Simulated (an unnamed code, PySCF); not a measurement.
Positional isomers: styrene silyl+vinyl. All species are isolated molecules in the gas phase. One relaxed conformer stands for each flexible species; it need not be the lowest. Strings in code marks are SMILES.

Quantity: electronic energy of isomers of C10H12Si relative to `C=C/C=C/c1ccc([SiH3])cc1` (C–C–C–C torsion 180°, C–C–C–C torsion -2°), in eV. The restricted reference of `C=C/C(=C/[SiH3])c1ccccc1`, `C=C/C(=C\[SiH3])c1ccccc1`, `C=C/C([SiH3])=C\c1ccccc1`, `C=C/C=C(/[SiH3])c1ccccc1`, `C=C/C=C(\[SiH3])c1ccccc1` and `C=C/C=C/c1ccc([SiH3])cc1` is unstable towards unrestricted orbitals.

Level 1: B3LYP/3-21G // B3LYP-D3(BJ)/def2-SVP (PySCF)
Level 2: BP86/6-31G* // B3LYP-D3(BJ)/def2-SVP (PySCF)
Level 3: HF/6-31G* // B3LYP-D3(BJ)/def2-SVP (PySCF)
Level 4: HF/cc-pVDZ // B3LYP-D3(BJ)/def2-SVP (unnamed code)

| species | level 1 | level 2 | level 3 | level 4 |
|---|---|---|---|---|
| `C=C/C([SiH3])=C\c1ccccc1` (C–C–C–Si torsion -18°, C–C–C–C torsion 148°) | 0.156 | 0.185 | 0.176 | 0.188 |
| `C=C/C=C(\[SiH3])c1ccccc1` (C–C–C–C torsion -178°, Si–C–C–C torsion -142°) | 0.136 | 0.161 | 0.179 | 0.188 |
| `C=C/C(=C\[SiH3])c1ccccc1` (C–C–C–C torsion -167°, C–C–C–C torsion -127°) | 0.212 | 0.240 | 0.183 | 0.201 |
| `C=C/C=C(/[SiH3])c1ccccc1` (C–C–C–C torsion -180°, Si–C–C–C torsion -89°) | 0.112 | 0.191 | 0.083 | 0.090 |
| `C=C/C(=C/[SiH3])c1ccccc1` (C–C–C–C torsion -174°, C–C–C–C torsion -118°) | 0.179 | 0.229 | 0.151 | 0.168 |
